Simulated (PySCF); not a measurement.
Gas-phase reaction: 3 AlCH3 + Al2H6 + 3 C4H10 (n-butane) = 5 Al(CH3)3

Method: PySCF energies plus ideal-gas RRHO corrections (1 bar). † marks an energy on the PBE0/def2-TZVP geometry and frequencies. All species are closed-shell singlets. B3LYP is the form with VWN-RPA correlation. AlCH3, Al2H6: computed as isolated molecules; such fragments, hydroxides, amides, oligomers or adducts are transient or little studied in the gas.

B3LYP/def2-TZVP† gives ΔH°(298 K) = -559 kJ.

What do ωB97M-V/def2-TZVP†, HF/def2-TZVP†, PBE/def2-TZVP† give?

ωB97M-V/def2-TZVP†: -581 kJ; HF/def2-TZVP†: -477 kJ; PBE/def2-TZVP†: -571 kJ. For scale, ΔH°(298 K) is -559 kJ at this level, -581 kJ at ωB97M-V/def2-TZVP†, and runs from -647 to -403 kJ over the 17 levels computed.
